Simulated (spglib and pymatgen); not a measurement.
K3BiTe3: one structure

Space group P2₁3 (No. 198); a = b = c = 10.427 Å, α = β = γ = 90.00°

```json
[
 {"atom": "K", "site": "4a", "symmetry": ".3.", "x": "0.5751", "y": "0.5751", "z": "0.5751"},
 {"atom": "K", "site": "4a", "symmetry": ".3.", "x": "0.3262", "y": "0.3262", "z": "0.3262"},
 {"atom": "K", "site": "4a", "symmetry": ".3.", "x": "0.8184", "y": "0.8184", "z": "0.8184"},
 {"atom": "Bi", "site": "4a", "symmetry": ".3.", "x": "0.0357", "y": "0.0357", "z": "0.0357"},
 {"atom": "Te", "site": "12b", "symmetry": "1", "x": "0.0003", "y": "0.2722", "z": "0.3830"}
]
```

**Question.** Which reflections appear in the electron diffraction pattern down [110]?

**Answer.** one of each Friedel pair, out to 0.40 1/Å (kinematic intensities, thin crystal, no double diffraction; above 0.5 % of the strongest):

| hkl | g (1/Å) | d (Å) | I (%) |
|---|---|---|---|
| 1 -1 1 | 0.166 | 6.020 | 89 |
| 1 -1 -1 | 0.166 | 6.020 | 89 |
| 002 | 0.192 | 5.213 | 62 |
| 1 -1 2 | 0.235 | 4.257 | 52 |
| 1 -1 -2 | 0.235 | 4.257 | 52 |
| 2 -2 0 | 0.271 | 3.686 | 26 |
| 2 -2 1 | 0.288 | 3.476 | 10 |
| 2 -2 -1 | 0.288 | 3.476 | 10 |
| 1 -1 3 | 0.318 | 3.144 | 19 |
| 1 -1 -3 | 0.318 | 3.144 | 19 |
| 2 -2 2 | 0.332 | 3.010 | 12 |
| 2 -2 -2 | 0.332 | 3.010 | 12 |
| 004 | 0.384 | 2.607 | 66 |
| 2 -2 3 | 0.395 | 2.529 | 1.0 |
| 2 -2 -3 | 0.395 | 2.529 | 1.0 |

Coordinates from mp-29379 of the Materials Project (computed, not measured). Worked out with spglib and pymatgen to 0.01 Å.
